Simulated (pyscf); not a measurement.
Single points on ωB97X-D3(BJ)/def2-SVP structures (PySCF, gas phase).

### Question
orthosilicic acid (HO–Si(OH)(OH)–OH) + H₂N–Si(OH)(OH)–OH + water (H₂O) → HO–Si(OH)(OH)–NH–Si(OH)(OH)–OH + water (H₂O) + water (H₂O)
Surface: singlet. Broken: O–Si, H–N, H–O. Formed: N–Si, H–O, H–O. Give ΔE‡ and ΔE from ωB97X-D3(BJ)/def2-TZVP, relative to the separated reactants.

### Answer
ΔE‡ = 40.9 kJ/mol, ΔE = +25.8 kJ/mol. ωB97M-D3(BJ)/def2-TZVP gives 49.8 kJ/mol and +34.9 kJ/mol. Zero-point energy shifts the barrier by +11.4 kJ/mol. It is a multi-bond step, with an imaginary mode of 1102i cm⁻¹. On the reactant side the descent ends in an adduct with a N–Si contact, 27.7 kJ/mol under the separated species and 68.6 kJ/mol under the saddle at ωB97X-D3(BJ)/def2-TZVP. On the product side the descent ends in a bound adduct, 98.7 kJ/mol under the separated species and 113.8 kJ/mol under the saddle at ωB97X-D3(BJ)/def2-TZVP. What is counted as formed (N–Si) is already present as a longer contact in the reactant adduct; forming that adduct is a step of its own. This is the saddle that the search found; another between the same sides may lie lower.
